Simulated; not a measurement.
Someone proposes this structure and relaxes it. Al(Me)2(OH2) (intended: bonds 2 Al–C, 1 Al–O, 6 C–H, 2 H–O), positions of C6 and O10 exchanged.

```xyz
12

Al     0.4086     0.7318     0.5767
C      1.6944     0.0286    -0.8509
H      1.6646    -1.0633    -0.9663
H      2.7233     0.2632    -0.5517
H      1.5717     0.4502    -1.8569
C     -1.1128     1.0778    -0.7946
H     -1.1417    -1.4691     0.9001
H     -1.7112    -0.1694     1.9412
H     -0.2860    -1.0796     2.3729
O     -0.8054    -0.6279     1.5219
H     -1.0346     1.1379    -1.7518
H     -1.9707     0.7198    -0.5406
```
Charge 0, spin multiplicity 2.

### Question
Does this structure survive relaxation with PBE0-D3(BJ)/def2-TZVP, unrestricted, and what comes out?

### Answer
After 67 energy evaluations the energy has fallen by 6.67 eV and it rearranges. Against the start: No longer counted as bonds: H8–O10 (1.10 → 2.69 Å). Newly counted as bonds: Al1–H8 (2.68 → 1.61 Å). The end point (C1): minimum.

Final geometry:
Distances (Å): Al1–C2 1.960, Al1–C6 1.958, Al1–H8 1.609, Al1–O10 2.048, C2–H3 1.094, C2–H4 1.095, C2–H5 1.095, C6–H11 1.091, C6–H12 1.091, H7–O10 0.966, H9–O10 0.964; angles (°): C2–Al1–C6 118.2, C2–Al1–H8 119.6, C2–Al1–O10 103.6, C6–Al1–H8 116.2, C6–Al1–O10 96.6, H8–Al1–O10 94.2, Al1–C2–H3 112.1, Al1–C2–H4 111.2, Al1–C2–H5 112.1, H3–C2–H4 106.8, H3–C2–H5 107.5, H4–C2–H5 106.8, Al1–C6–H11 124.3, Al1–C6–H12 124.8, H11–C6–H12 110.6, Al1–O10–H7 106.2, Al1–O10–H9 109.1, H7–O10–H9 107.3.

Another start of this set ends 0.63 eV lower at this level (the intended structure, bonds 2 Al–C, 1 Al–O, 6 C–H, 2 H–O; Cs). At the end point <S²> = 0.75. Bonds are judged by distance (1.2 times the sum of covalent radii, 1.32 for bridging hydrogen, 1.5 where pieces are held stiffly; atoms across a flat four-ring of two O, N, S or halogen bridges, and doubly bridged s-block atoms, are not joined).
